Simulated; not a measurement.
# A failed many-body run on P (puckered monolayer)

Aim: the G0W0 gap of P (puckered monolayer). The first input has a fault.

Calculated with an electronic-structure code; G0W0 on PBEsol, plane waves, PAW.

### Step 1. The starting structure

The cell holds 4 atoms: 4 P. Cell: a = 4.444 Å, b = 3.283 Å, c = 27.400 Å, α = 90.0°, β = 90.0°, γ = 90.0°. Vacuum lies along c.

The structure was relaxed with PBEsol. The runs that relaxed it are not among those shown. The default PAW set here is soft_2. Its files were made with PBE. The Coulomb interaction is cut off across the vacuum.

### Step 2. First try

Contents of input.yaml:

```yaml
crystal:
  lattice:
    - [4.44437393, 0.0, 0.0]
    - [0.0, 3.2826980345, 0.0]
    - [0.0, 0.0, 27.4]
  atoms:
    - { symbol: P, position: [0.0828742293, 0.0, 0.538556083] }
    - { symbol: P, position: [0.4171257707, 0.5, 0.538556083] }
    - { symbol: P, position: [0.5828742293, 0.5, 0.461443917] }
    - { symbol: P, position: [0.9171257707, 0.0, 0.461443917] }
  periodic: [true, true, false]
kpoints:
  mp_grid: { grid: [4, 6, 1] }
hamiltonian:
  xc: pbesol
scf:
  occupations: { method: fixed }
magnetization:
  noncollinear: true
  spin_orbit: true
gw:
  n_empty_bands: 421
  ecut_chi: 60
  qp_bands: [v2, c2]
  qp_kpoints: band_edges
  screening: { model: contour_deformation }
```

On the command line:

```console
$ dft run input.yaml --threads 2 --pin off --max-ram 92160MiB --backend cuda --events-out ev --progress --plain --runs-dir out --devices 1 --max-vram 13GiB  # rebuilt from the run's record
```

Numbers of over 12 decimals in the logs are rounded to 6 here.

Output:

```text
Error: gw: with magnetization.noncollinear: true — the χ₀/Σ pipeline is wired for the unpolarised channel only — spinor oscillator elements and the per-channel sum are not implemented; use an unpolarised deck
```

Elapsed: 0.05 s, on 2 threads of AMD EPYC 7R13 (Zen 3), shared host; peak memory 0.047 GiB.

**What went wrong?**

The run ended with an error.

The program's message: “Error: gw: with magnetization.noncollinear: true — the χ₀/Σ pipeline is wired for the unpolarised channel only — spinor oscillator elements and the per-channel sum are not implemented; use an unpolari …”

The fault: spin-orbit coupling. The physics allows it, but this program's G0W0 has no spinor form; spin-orbit coupling is taken from a separate density-functional step.

### Step 3. A better input

G0W0 replaces the xc potential by the self-energy, built once from these orbitals. Only a window of levels is corrected, while the sums run over the empty bands that the input names.

input.yaml, the sections that differ from step 2:

```yaml
kpoints:
  mp_grid: { grid: [4, 4, 1] }
gw:
  n_empty_bands: 486
  ecut_chi: 66.0
  qp_bands: [v2, c2]
  qp_kpoints: band_edges
  screening: { model: contour_deformation }
# crystal, hamiltonian, scf: as in step 2
# magnetization: removed
```

Output:

```text
GPUs: using 1 of 1 available (devices: 1).
[...]
device memory: the entry about to start is reckoned to put 1.2 GiB on a device that reports 59.9 GiB free (of which the cap on the GPU budget leaves the run 13.0 GiB)
GPU FFT provider: cuFFT
GPU libraries: cuBLAS 13.8.2, cuFFT 12.4.0, cuSOLVER 12.3.4
Crystal: 4 atoms, lattice volume = 399.753 Å³
Basis set: ecut = 420 eV, 7855 PW (Γ)
Bands: 14, of which v1, the nominal top of the filled ones, is band 10 counted from 1 (9 counted from 0)
Symmetry: 8 space group operations
[...]
k-points: 9 of 16
[...]
GPU buffer pool allocated for 138240 grid points (all kernels)
GPU transforms: local potential and band sums: pruned to the plane-wave sphere, on 30×24×192
[...]
SCF iter   1: F=—  HF=-2959.840883 eV  |F-HF|=—  |Δ(HF+E_count)|=         —  Δρ=1.35e-3  dr2=9.74e-3  ethr=1.77e-3  ⟨swp⟩=7.4  Hψ=947  notcnv=0  defer=17
[...]
0     9     -6.6883   -17.1955     1.9264   -15.0570  0.6532    -6.9071    -6.9004  root
     0    10     -4.9398   -15.1108     1.1955   -13.6794  0.6573    -5.1842    -5.1756  root
     0    11     -4.2341    -7.6667    -3.3530   -11.3717  0.6703    -3.8591    -3.8821  root
     0    12     -3.4579    -7.7809    -4.2601   -12.5180  0.6631    -2.9255    -2.9809  root
     1     9     -6.6477   -15.2683     2.0270   -12.9146  0.6407    -6.9933    -6.9745  root
     1    10     -5.3933   -15.6413     1.4333   -13.9673  0.6521    -5.6428    -5.6339  root
     1    11     -3.7816    -8.1157    -3.8314   -12.3847  0.6660    -3.3017    -3.3440  root
     1    12     -3.5203    -7.6047    -3.6656   -11.6537  0.6657    -3.1080    -3.1370  root
[...]
8     9     -6.2275   -15.4766     1.9296   -13.2332  0.6425    -6.5588    -6.5413  root
     8    10     -6.2275   -15.4766     1.9296   -13.2332  0.6425    -6.5588    -6.5413  root
     8    11     -2.5890    -7.3930    -4.0752   -11.8954  0.6585    -2.1228    -2.1617  root
     8    12     -2.5890    -7.3930    -4.0752   -11.8954  0.6585    -2.1228    -2.1617  root
[key lines of the parts left out:]
SCF converged after 6 iterations
Free energy (F): -2959.840073 eV
Fermi energy:    -4.939781 eV
```

Wall time 12 s (1 × NVIDIA H100 80GB HBM3 (shared by 6 runs) with 2 threads); peak memory 2 GiB; 15 s of CPU time.

In the SCF lines HF is the Harris–Foulkes energy and dr2 the Hartree energy of the density residual, in eV; the loop may stop once dr2 is under the threshold and the program's other checks hold. Hψ counts applications of the Hamiltonian.

Numbers from this step:

| Quantity | Value |
| --- | --- |
| bands summed | 496 |
| plane waves in the screening matrix | 485 |
| q-points in the mesh | 16 |
| G0W0 gap on the mesh | 1.294 eV |
| k of the valence top | 0, 0, 0 |
| k of the conduction bottom | 0, 0, 0 |
| starting gap on the mesh | 0.7056 eV |
| Z at the valence top | 0.6573 |
| Z at the conduction bottom | 0.6703 |
| least direct G0W0 gap on the computed points | 1.294 eV |

The gap on the mesh goes from 0.71 eV to 1.29 eV, a correction of +0.59 eV. Between the two edge states, bare exchange in place of the xc potential would open the gap by 5.14 eV, and correlation takes back 4.55 eV.

### Step 4. Results

```json
{
 "first try": "refused after 0.05 s",
 "better run": "G0W0 gap on the mesh 1.29 eV (4×4×1 mesh, 486 empty bands, screening to 66 eV)"
}
```

**Reading.** The second run differs in: start, mesh, empty bands and screening cutoff (eV). Bands and cutoff are finite, so the gap is not at the basis limit. The miss can reach some tenths of an eV and take either sign; the mesh is an error of its own. The mesh in the plane is coarse for a sheet; gap and any exciton binding can still move on denser ones.

[Paths, hosts, dates, memory and timing lines, banners, echoed tables and standing remarks are left out of the program output.]

[Logs are printed without paths, hosts, clocks, repeated set-up lines and the standing remarks that a program may print on its own settings, such as how far it seeks lower states.]

[Runs of the session that timed out or met a known fault of the program may be left out.]

[Cells called generated may have been cut or substituted from an entry of the Crystallography Open Database or the Materials Project.]

[Hosts, paths, dates, database ids (printed as entryN), source tags and the programs' standing remarks are cut or masked in the printed files.]
